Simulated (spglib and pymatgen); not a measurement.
## Sr$_{2}$CoGe$_{2}$O$_{7}$ in P-42₁m

Space group P-42₁m (No. 113); a = b = 8.262 Å, c = 5.395 Å, α = β = γ = 90.00°

```tsv
atom	site	symmetry	x	y	z
Sr	4e	..m	0.3343	0.1657	0.0071
Co	2b	-4..	0.5000	0.5000	0.5000
Ge	4e	..m	0.1428	0.3572	0.4515
O	2c	2.mm	0.0000	0.5000	0.3156
O	4e	..m	0.6385	0.1386	0.2259
O	8f	1	0.0819	0.1789	0.2917
```

In the conventional cell, repeated periodically, the O atom at (0.0000, 0.5000, 0.3156) of the first cell is removed; no atom relaxes.

Question: Which space group has the crystal after this change?

Answer: Orthorhombic, point group mm2 (order 4, from 8), Pearson symbol oS46. (No energy is implied.) Sites in one of the equivalent settings:

Space group Cmm2 (No. 35); a = 11.684 Å, b = 11.684 Å, c = 5.395 Å, α = 90.00°, β = 90.00°, γ = 90.00°

```csv
atom,site,symmetry,x,y,z
Sr,4d,.m.,0.1657,0.0000,0.0071
Sr,4e,m..,0.0000,0.3343,0.9929
Co,4c,..2,0.2500,0.2500,0.5000
Ge,4d,.m.,0.3572,0.0000,0.4515
Ge,4e,m..,0.0000,0.1428,0.5485
O,2a,mm2,0.0000,0.0000,0.6844
O,4d,.m.,0.3614,0.0000,0.7741
O,4e,m..,0.0000,0.1385,0.2259
O,8f,1,0.1196,0.2015,0.7083
O,8f,1,0.2985,0.1196,0.2917
```

Coordinates from mp-1191317 of the Materials Project (computed, not measured). By spglib and pymatgen, symprec 0.01 Å.
